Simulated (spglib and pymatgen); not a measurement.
This cell was written in a non-standard basis with a shifted origin.

```
CELL_PARAMETERS angstrom
     -8.60565     5.10633     6.05202
      6.39616    -0.08693    -2.13026
     -2.75499    -3.77947    -8.31186
ATOMIC_POSITIONS crystal
  Ni 0.32944 0.89301 0.64566
  Ni 0.83026 0.14383 0.02107
  Ni 0.33108 0.39465 0.39648
  Ni 0.33026 0.14383 0.02107
  Rh 0.83026 0.64383 0.52107
  Rh 0.33026 0.64383 0.02107
  S  0.34032 0.17001 0.78416
  S  0.31814 0.64111 0.26031
  S  0.86118 0.68415 0.78183
  S  0.85244 0.18213 0.79022
  S  0.79934 0.60351 0.26031
  S  0.32020 0.11765 0.25798
  S  0.34238 0.64655 0.78183
  S  0.80808 0.10553 0.25192
```

### Question
Find the space group, the conventional cell and the occupied Wyckoff positions.

### Answer
Orthorhombic, point group mmm, Pearson symbol oI28; the primitive cell holds 14 atoms. Sites, in one of the equivalent choices of origin:

Space group Imma (No. 74); a = 6.7132 Å, b = 6.7745 Å, c = 9.5323 Å, α = β = γ = 90.00°

| atom | site | symmetry | x | y | z |
|---|---|---|---|---|---|
| Ni | 4e | mm2 | 0.0000 | 0.7500 | 0.1254 |
| Ni | 4c | .2/m. | 0.2500 | 0.2500 | 0.2500 |
| Rh | 4b | 2/m.. | 0.0000 | 0.0000 | 0.5000 |
| S | 8i | .m. | 0.2594 | 0.2500 | 0.0108 |
| S | 8h | m.. | 0.0000 | 0.0161 | 0.2530 |

The structure is the DFT-relaxed one (GGA, GGA+U or r2SCAN) of Materials Project entry mp-675691. Worked out with spglib and pymatgen to 0.01 Å.
